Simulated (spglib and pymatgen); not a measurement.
Pr(Re₂Si)₂ in Cmmm

```cif
data_Pr2Re8Si4
_chemical_formula_sum 'Pr2 Si4 Re8'
_space_group_name_H-M_alt 'Cmmm'
_space_group_IT_number 65
_space_group_name_Hall '-C 2 2'
_cell_length_a 4.17744
_cell_length_b 14.10400
_cell_length_c 4.13286
_cell_angle_alpha 90.000
_cell_angle_beta 90.000
_cell_angle_gamma 90.000
loop_
_space_group_symop_operation_xyz
  'x, y, z'
  '-x, -y, -z'
  '-x, -y, z'
  'x, y, -z'
  'x, -y, -z'
  '-x, y, z'
  '-x, y, -z'
  'x, -y, z'
  'x+1/2, y+1/2, z'
  '-x+1/2, -y+1/2, -z'
  '-x+1/2, -y+1/2, z'
  'x+1/2, y+1/2, -z'
  'x+1/2, -y+1/2, -z'
  '-x+1/2, y+1/2, z'
  '-x+1/2, y+1/2, -z'
  'x+1/2, -y+1/2, z'
loop_
_atom_site_label
_atom_site_type_symbol
_atom_site_symmetry_multiplicity
_atom_site_Wyckoff_symbol
_atom_site_fract_x
_atom_site_fract_y
_atom_site_fract_z
_atom_site_occupancy
Pr1 Pr 2 a 0.00000 0.00000 0.00000 1
Si1 Si 4 j 0.50000 0.08927 0.50000 1
Re1 Re 4 j 0.50000 0.31034 0.50000 1
Re2 Re 4 i 0.00000 0.30389 0.00000 1
```

What layers does a cut along (011) meet, and what is the surface unit cell?

Surface mesh 4.177 Å × 14.697 Å, angle 90.0°, area 61.40 Å². The stacking repeats (up to a lateral shift) every 1.983 Å. Layers (atoms within 0.1 Å grouped), per mesh:

| layer | height (Å) | atoms | gap to next (Å) |
|---|---|---|---|
| 1 | 0.01 | Re2 | 0.41 |
| 2 | 0.42 | Si | 0.35 |
| 3 | 0.78 | Pr | 0.35 |
| 4 | 1.13 | Si | 0.41 |
| 5 | 1.54 | Re2 | 0.45 |

Structure: Materials Project mp-1025309, relaxed with DFT. By spglib and pymatgen, symprec 0.01 Å.
